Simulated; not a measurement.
**Functionals side by side, with their cost (level): Cs2InAgCl6 (P1, 10 atoms in the cell)**

Cell: a = 7.5522 Å, b = 7.5522 Å, c = 7.5522 Å, α = 60.00°, β = 60.00°, γ = 60.00°.

Program: an electronic-structure code, default PAW files made with PBE; each row names its functional.

Base settings: basis.ecutwfc = 420 eV; kpoints.mp_grid.grid = 2 2 2; kpoints.mp_grid.shift = 0.5 0.5 0.5; hamiltonian.xc = pbe0; hamiltonian.pseudopotentials = {kind: paw} (the program's default PAW files); scf.occupations.method = fixed.

Differences are taken from PBE0, a reference of convenience: it is no measurement, and no ranking of the functionals follows.

Core times come from one kind of shared machine and are given to one figure; runs under 30 s give none.

The starting cell comes from a database of computed structures (which also holds hypothetical and non-ambient phases and stackings), without a prior relaxation at this level. Its atoms were displaced at random from the sites of space group no. 225. The program's pressure includes its estimate of the finite-basis (Pulay) stress. The shifted mesh does not hold Γ, so a gap read on it misses any band edge there.

```tsv
level	gap on the mesh less reference (eV)	pressure less reference (GPa)	largest difference in the force on any atom (eV/Å)	core time / reference (rough)
PBEsol	-2.175	-1.15	0.294	–
HSE06	-0.718	0.09	0.011	0.9
PBE0	0.000	0.00	0.000	1
```

PBEsol ran in under 30 s, against roughly 300 s for PBE0.

Keys are those of the program.
